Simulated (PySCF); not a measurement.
Gas-phase reaction: 4 InI + O₂ = 2 In₂O + 2 I₂

Computed with PySCF and rigid-rotor harmonic-oscillator thermochemistry at 1 bar. † marks an energy on the PBE0/def2-TZVP geometry and frequencies; other levels use their own. Open shells (unrestricted): O₂ (multiplicity 3); the rest are closed-shell singlets. I, In: scalar-relativistic def2 core potential, no spin-orbit coupling. The harmonic model lacks anharmonicity and excited electronic states, which grow with temperature; levels with a mode under 35 cm⁻¹ are left out. Soft modes under 120 cm⁻¹ make the harmonic entropy rough for In₂O.

```tsv
level	ΔE electronic, kJ	ΔH°(298 K), kJ	ΔS°(298 K), J/K	ΔG°(1000 K), kJ
BLYP/def2-TZVP†	-3	-2	-145	136
HF/def2-TZVP†	173	174	-145	313
PBE/def2-SVP	62	63	-134	190
PBE/def2-TZVP†	11	11	-145	150
PBE0/def2-SVP†	107	108	-145	246
r2SCAN/def2-TZVP†	24	25	-145	164
ωB97M-V/def2-TZVP†	-6	-5	-145	134
ωB97X-V/def2-TZVP†	9	10	-145	148
```
ΔH° is lowest at ωB97M-V/def2-TZVP† and highest at HF/def2-TZVP†. No reference value is set beside these.
